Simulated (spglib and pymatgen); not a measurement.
**Ho2In in P6₃/mmc**

Space group P6₃/mmc (No. 194); a = b = 5.335 Å, c = 6.686 Å, α = β = 90.00°, γ = 120.00°

```tsv
atom	site	symmetry	x	y	z
Ho	2d	-6m2	0.6667	0.3333	0.2500
Ho	2a	-3m.	0.0000	0.0000	0.0000
In	2c	-6m2	0.3333	0.6667	0.2500
```

All Ho atoms are moved by 0.15 Å along [110], the rest is kept.

Problem. Which space group has the crystal after this change?

Solution. Orthorhombic, point group mm2 (order 4, from 24), Pearson symbol oS12. (No energy is implied.) Sites in one of the equivalent settings:

Space group Ama2 (No. 40); a = 6.686 Å, b = 9.241 Å, c = 5.335 Å, α = β = γ = 90.00°

| atom | site | symmetry | x | y | z |
|---|---|---|---|---|---|
| Ho | 4b | m.. | 0.2500 | 0.1667 | 0.5281 |
| Ho | 4a | ..2 | 0.0000 | 0.0000 | 0.0281 |
| In | 4b | m.. | 0.2500 | 0.3333 | 0.0000 |

The structure is the DFT-relaxed one (GGA, GGA+U or r2SCAN) of Materials Project entry mp-20686. By spglib and pymatgen, symprec 0.01 Å.
